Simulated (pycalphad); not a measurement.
CALPHAD calculation (pycalphad, COST 507 light-alloy database (1999)), 1 atm. These are 1990s assessments: newer ones move some temperatures and phases. Phase fractions are per mole of atoms.

Q: Give the equilibrium state of Al-33.8Cu-4.894Mg (wt.%) at 227 °C.

A: fcc, fraction 0.403, with 0.17 Cu, 0.25 Mg wt.%; ALCU_THETA, fraction 0.333, with 54.0 Cu, no Mg wt.%; SPHASE, fraction 0.263, with 44.8 Cu, 17.1 Mg wt.%.

Q: Give the equilibrium state of Al-33.8Cu-4.894Mg (wt.%) at 527 °C.

A: liquid, fraction 0.993, with 33.6 Cu, 4.9 Mg wt.%; ALCU_THETA, fraction 0.007, with 52.8 Cu, no Mg wt.%.

Database names, with the compositions (at.%) that they take in these runs: ALCU_THETA: Al 67 Cu 32; SPHASE: Al 50 Cu 25 Mg 25. An entry "none" or "no" means that the model of the phase leaves that element out.
